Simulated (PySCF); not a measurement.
Gas-phase reaction: BH₂F + 2 F = BF + 2 HF

Computed with PySCF and rigid-rotor harmonic-oscillator thermochemistry at 1 bar. † marks an energy on the PBE0/def2-TZVP geometry and frequencies; other levels use their own. MP2 freezes the core. 6-31G* has spherical d functions here. Open shells (unrestricted): F (multiplicity 2, electronic degeneracy 6); the rest are closed-shell singlets. Spin-orbit splitting is ignored; it lowers the true energy and changes the entropy of F. BH₂F: computed as isolated molecules; such fragments, hydroxides, amides, oligomers or adducts are transient or little studied in the gas. MP2 isn't extrapolated to the basis-set limit; its ΔH°(298 K) is -448.6 kJ in def2-SVP and -521.6 kJ in def2-TZVPP. The harmonic model lacks anharmonicity and excited electronic states, which grow with temperature; levels with a mode under 35 cm⁻¹ are left out.

ΔH° and ΔS° at 298 K: HF/6-31G* -146 kJ, 4 J/K; HF/def2-TZVP† -222 kJ, 4 J/K; M06-2X/def2-TZVP† -468 kJ, 4 J/K; MP2/def2-SVP† -449 kJ, 4 J/K; MP2/def2-TZVPP† -522 kJ, 4 J/K; PBE/def2-TZVP† -495 kJ, 4 J/K.

With the heat capacities included, give log10 K (1 bar) at 1200, 1400, 1600, 1800, 2000 K from HF/6-31G*, HF/def2-TZVP†, M06-2X/def2-TZVP†, MP2/def2-SVP†, MP2/def2-TZVPP†, PBE/def2-TZVP†.


```tsv
T (K)	HF/6-31G*	HF/def2-TZVP†	M06-2X/def2-TZVP†	MP2/def2-SVP†	MP2/def2-TZVPP†	PBE/def2-TZVP†
1200	6.6	9.9	20.6	19.7	22.9	21.8
1400	5.7	8.5	17.6	16.9	19.6	18.6
1600	5.0	7.4	15.4	14.8	17.2	16.3
1800	4.4	6.5	13.7	13.1	15.2	14.4
2000	3.9	5.8	12.3	11.8	13.7	13.0
```
